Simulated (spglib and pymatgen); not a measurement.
Space group P6₃/mmc (No. 194); a = b = 4.4349 Å, c = 16.8608 Å, α = β = 90.00°, γ = 120.00°

```json
[
 {"atom": "Ba", "site": "4f", "symmetry": "3m.", "x": "0.3333", "y": "0.6667", "z": "0.1238"},
 {"atom": "Cu", "site": "2d", "symmetry": "-6m2", "x": "0.6667", "y": "0.3333", "z": "0.2500"},
 {"atom": "Cu", "site": "2b", "symmetry": "-6m2", "x": "0.0000", "y": "0.0000", "z": "0.2500"}
]
```

Question: Decompose the zone-centre vibrations into irreducible representations and say which are IR or Raman active.

Answer: Point group 6/mmm, 8 atoms in the primitive cell, 24 modes. Γ = A1g + 3B1g + E1g + 3E2g + 3A2u + B2u + 3E1u + E2u. Acoustic: A2u + E1u. IR active: 2A2u + 2E1u. Raman active: A1g + E1g + 3E2g. Silent: 3B1g + B2u + E2u. (Labels as in phonopy's character tables, standard setting.)

Structure: Materials Project mp-30428, relaxed with DFT. Worked out with spglib and pymatgen to 0.01 Å.
